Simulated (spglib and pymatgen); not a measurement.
# Cr₂Se₃ structure problem

Cr₂Se₃: trigonal, a = 6.3364 Å, b = 6.3364 Å, c = 11.7732 Å, α = 90.00°, β = 90.00°, γ = 120.00°.

Q: Compute d for (012) and (323) and their interplanar angle.

A: d(012) = 4.014 Å, d(323) = 1.199 Å, angle between normals 39.9°; both lie in the zone [-1 6 -3].

Q: Compute d for (313) and (-1 1 1) and their interplanar angle.

A: d(313) = 1.419 Å, d(-1 1 1) = 4.974 Å, angle between normals 94.7°; both lie in the zone [-1 -3 2].

Q: Give the spacings of the planes (3 -1 0) and (223) and the angle between them.

A: d(3 -1 0) = 2.074 Å, d(223) = 1.469 Å, angle between normals 52.6°; both lie in the zone [-3 -9 8].

Coordinates from mp-1189023 of the Materials Project (computed, not measured). (spglib and pymatgen; tolerance 0.01 Å.)
